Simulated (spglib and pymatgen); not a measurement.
KEuPO4: a form to analyse

The cell below is in an arbitrary setting: basis, origin, orientation and order of atoms are not standard.

```
CELL_PARAMETERS angstrom
      0.00000    -5.62253     9.77676
      0.00000     0.00000     9.77676
     -7.42693    -5.62253     9.77676
ATOMIC_POSITIONS crystal
  Eu 0.46406 0.80601 0.36513
  Eu 0.96406 0.69581 0.86513
  Eu 0.96980 0.69581 0.35939
  Eu 0.46980 0.80601 0.85939
  K  0.62448 0.41931 0.70471
  K  0.80938 0.08251 0.01981
  K  0.30938 0.41931 0.51981
  K  0.12448 0.08251 0.20471
  O  0.98097 0.93652 0.57601
  O  0.40847 0.93652 0.64851
  O  0.90847 0.10972 0.14851
  O  0.98324 0.42801 0.34595
  O  0.95062 0.42801 0.87857
  O  0.45062 0.07381 0.37857
  O  0.27503 0.56328 0.05416
  O  0.77503 0.93854 0.55416
  O  0.52539 0.39210 0.57601
  O  0.48324 0.07381 0.84595
  O  0.48097 0.10972 0.07601
  O  0.65883 0.56328 0.17036
  O  0.45289 0.56530 0.14851
  O  0.15883 0.93854 0.67036
  O  0.95289 0.39210 0.64851
  O  0.02539 0.56530 0.07601
  P  0.69183 0.08580 0.63736
  P  0.19183 0.41602 0.13736
  P  0.24203 0.08580 0.58716
  P  0.74203 0.41602 0.08716
```

Question: Find the space group, the conventional cell and the occupied Wyckoff positions.

Answer: Orthorhombic, point group mmm, Pearson symbol oP28; the primitive cell holds 28 atoms. Sites, in one of the equivalent choices of origin:

Space group Pnma (No. 62); a = 7.4269 Å, b = 5.6225 Å, c = 9.7768 Å, α = β = γ = 90.00°

```
atom  site  symmetry       x       y       z
----  ----  --------  ------  ------  ------
K       4c       .m.  0.1576  0.2500  0.5816
Eu      4c       .m.  0.0029  0.2500  0.1949
P       4c       .m.  0.2249  0.2500  0.9151
O       4c       .m.  0.3081  0.2500  0.0624
O       4c       .m.  0.0163  0.2500  0.9271
O       8d         1  0.2137  0.5222  0.3366
```

Coordinates from mp-18045 of the Materials Project (computed, not measured). By spglib and pymatgen, symprec 0.01 Å.
